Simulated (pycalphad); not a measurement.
## Effect of Zn content in Cu-Zn

Source of the numbers: pycalphad with the COST 507 light-alloy database (1999); pressure 1 atm. No gas phase is included, though pure Zn would boil below 1239 K. These are 1990s assessments: newer ones move some temperatures and phases. Amounts are mole fractions of atoms. Diffusion is slow at the low end, where real alloys seldom reach equilibrium.

| alloy | liquidus (K) | first solid | solidus (K) | phases at 600 K |
|---|---|---|---|---|
| Cu-26.4Zn (at.%) | 1239 | fcc | 1211 | fcc 1.00 |
| Cu-39.6Zn (at.%) | 1169 | bcc | 1163 | fcc 0.72, ordered bcc (B2) 0.28 |
| Cu-52.8Zn (at.%) | 1131 | bcc | 1121 | ordered bcc (B2) 0.55, CUZN_GAMMA 0.45 |
| Cu-79.2Zn (at.%) | 985 | CUZN_GAMMA | 873 | hcp 1.00 |

Database names, with the compositions (at.%) that they take in these runs: CUZN_GAMMA: Zn 56-68 Cu 32-44. In Cu-Zn the hcp model also describes the ε phase near CuZn₄.
